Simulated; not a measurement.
Unnamed-code run on VP (F-43m, 2 atoms in the cell): self-consistent single point.

Method: PBE, norm-conserving files (source: dft) (plane waves; the unnamed code).

```
VP
1.0
    0.00000     2.76497     2.76497
    2.76497     0.00000     2.76497
    2.76497     2.76497     0.00000
P V
1 1
Direct
  0.25000   0.25000   0.25000
  0.00000   0.00000   0.00000
```
Moments meant for the start (each program seeds them in its own way; μB, in the order of the atoms P V): 0.0 2.0.

Reference input (self-consistent single point, DFT, PBE, plane waves, default PAW files): basis.ecutwfc = 420 eV; kpoints.mp_grid.grid = 8 8 8; hamiltonian.xc = pbe; hamiltonian.pseudopotentials = {kind: paw} (the program's default PAW files); magnetization.spin_polarized = true; scf.occupations.method = fermi_dirac; scf.occupations.width = 0.1 eV. This run's input differs from it in these lines:

Input for the unnamed code:
```diff
@@ -8,4 +8,2 @@
     - { symbol: V, position: [0.000000, 0.000000, 0.000000], spin: 2.0 }
-basis:
-  ecutwfc: 420.0 eV
 kpoints:
@@ -14,3 +12,3 @@
   xc: pbe
-  pseudopotentials: { kind: paw }
+  pseudopotentials: { kind: nc, source: dft }
 magnetization:
```

The program printed (abridged):

```
SCF iter   1: F=—  HF=-2278.298462 eV  |F-HF|=—  |Δ(HF+E_count)|=         —  Δρ=4.37e-2 (↑4.37e-2 ↓3.36e-2)  dr2=1.14e0  dr2_m=3.56e-1  M=1.891 μB ∫|m|=2.049 μB  β_m=0.30  ethr=3.10e-3  ⟨swp⟩=6.3  Hψ=5123  notcnv=0
all-band conjugate gradients solve this SCF's bands
preconditioner: auto → Kerker (q_TF=auto, 2.366 Å⁻¹)
spin=Collinear: Kerker preconditioning applied to the charge; magnetization (m = ρ↑ − ρ↓) channel mixes plain (no charge-response kernel on spin).
   [... lines left out ...]
SCF iter   8: F=—  HF=-2278.217494 eV  |F-HF|=—  |Δ(HF+E_count)|=   8.82e-5  Δρ=2.65e-5 (↑2.65e-5 ↓1.56e-5)  dr2=5.53e-7  dr2_m=5.99e-8  M=1.970 μB ∫|m|=2.318 μB  β_m=0.98  ethr=4.05e-8  ⟨swp⟩=2.5  Hψ=1348  notcnv=0
SCF iter   9: F=-2278.217495 eV  HF=-2278.217495 eV  |F-HF|=5.55e-8  |Δ(HF+E_count)|=   5.91e-7  Δρ=7.01e-6 (↑7.01e-6 ↓5.45e-6)  dr2=7.39e-8  dr2_m=3.93e-9  M=1.970 μB ∫|m|=2.318 μB  ethr=5.56e-10  ⟨swp⟩=7.5  Hψ=4367  notcnv=0
SCF 1 converged in 9 iterations: F = -2278.217495 eV  dr2 = 7.39e-8
Magnetization: 1.9697 μB (9.9849 up, 8.0151 down)
Absolute magnetization: 2.3183 μB (∫|ρ↑−ρ↓|)
Spin contamination: 0.0579 ħ² per cell (⟨S²⟩ above its minimum at these occupations)
Per-site moments (μB) at R_I (Å): [(-0.13880822024104866, 0.9877450253040378), (1.7239445203415478, 0.9877450253040378)]
Free energy (F): -2278.217495 eV
Internal energy: -2278.158624 eV  (E = F + TS)
E sigma→0 (E₀):  -2278.188060 eV
Entropy (-TS):   -0.058871 eV (-29.435 meV/atom)
Fermi energy:    7.587110 eV
--- Forces (eV/Å), atoms counted from 1 ---
  atom   1  P      0.00000000    -0.00000000     0.00000000
  atom   2  V      0.00000000    -0.00000000    -0.00000000
--- Stress (GPa, compression-positive) ---
       -3.530004       0.000000      -0.000000
       -0.000000      -3.530004       0.000000
       -0.000000       0.000000      -3.530004
  P = ⅓ Tr σ = -3.5300 GPa (-35.300 kbar)
  The stress holds the Pulay correction. Without it, at fixed plane waves, as pw.x and ABINIT print it: P = -3.5386 GPa
```

The run converged in 9 iterations. Against the reference run the pressure goes from -3.73 to -3.53 GPa and the size of the net moment moves little (0.97 to 0.98 μB/atom). The full log also holds: “WARN basis.ecutwfc = 1142.878222 eV, the default”.

The starting cell was generated: these elements placed on a structure prototype, without a prior relaxation; it need not be a known phase or ordering of this composition. With one magnetic atom in the cell only a parallel order is possible. With a pressure of about -4 GPa the cell is away from its equilibrium volume at this level. The unnamed code's pressure includes its estimate of the finite-basis (Pulay) stress.
